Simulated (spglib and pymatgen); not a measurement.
# Pr₂Sc₃Si₄: one structure

This cell was written in a non-standard basis with a shifted origin.

```xyz
36
Lattice="0.0000 -14.2542 -7.5713 -7.2517 0.0000 -7.5713 0.0000 14.2542 0.0000" Properties=species:S:1:pos:R:3 pbc="T T T"
Pr    -4.9313     2.8343    -8.7841
Pr    -5.1043     9.9614    -6.1709
Pr    -1.4785    -4.2928    -4.9984
Pr    -1.3055     2.8343    -2.3853
Pr    -4.9313    -1.4975    -8.7841
Pr    -1.3055    -1.4975    -2.3853
Pr    -1.4785     5.6295    -4.9984
Pr    -5.1043     5.6295    -6.1709
Sc    -3.8510    -6.4587   -11.2545
Sc    -3.7812     2.4416    -5.0244
Sc    -2.6286    -8.2319    -8.8100
Sc    -2.5588     0.6684    -7.4689
Sc    -0.2252    -6.4587    -7.4861
Sc    -3.7812    -1.1048    -5.0244
Sc    -6.2545    -4.6855    -9.9306
Sc    -6.1846     0.6684   -11.2718
Sc    -0.1553     2.4416    -6.1449
Sc    -6.2545     6.0222    -9.9306
Sc    -0.1553    -1.1048    -6.1449
Sc    -2.6286    -4.6855    -8.8100
Si    -6.5546    -6.4587   -12.1462
Si    -3.9217    -3.4579   -10.9850
Si    -0.2959    -9.4595    -7.7557
Si    -6.1139     3.6692   -11.5413
Si    -1.6399     0.6684    -4.6445
Si    -2.9288    -6.4587    -6.5944
Si    -6.1139    -2.3324   -11.5413
Si    -0.2959    -3.4579    -7.7557
Si    -3.4810     0.6684   -10.3801
Si    -5.2658     0.6684    -6.5248
Si    -2.4881     3.6692    -7.1993
Si    -3.9217    -9.4595   -10.9850
Si    -7.1069     0.6684    -8.3605
Si    -2.4881    -2.3324    -7.1993
Si    -1.1440     7.7955    -2.7391
Si    -4.7699    -6.4587    -8.4302
```

Q: Find the space group, the conventional cell and the occupied Wyckoff positions.

A: Orthorhombic, point group mmm, Pearson symbol oP36; the primitive cell holds 36 atoms. Sites, in one of the equivalent choices of origin:

Space group Pnma (No. 62); a = 7.2517 Å, b = 14.2542 Å, c = 7.5713 Å, α = β = γ = 90.00°

```csv
atom,site,symmetry,x,y,z
Pr,8d,1,0.4881,0.0980,0.1726
Sc,8d,1,0.1705,0.6256,0.1760
Sc,4c,.m.,0.1609,0.2500,0.9989
Si,4c,.m.,0.2881,0.2500,0.3834
Si,4c,.m.,0.0342,0.2500,0.6258
Si,8d,1,0.1512,0.0395,0.9633
```

Coordinates from mp-568831 of the Materials Project (computed, not measured). By spglib and pymatgen, symprec 0.01 Å.
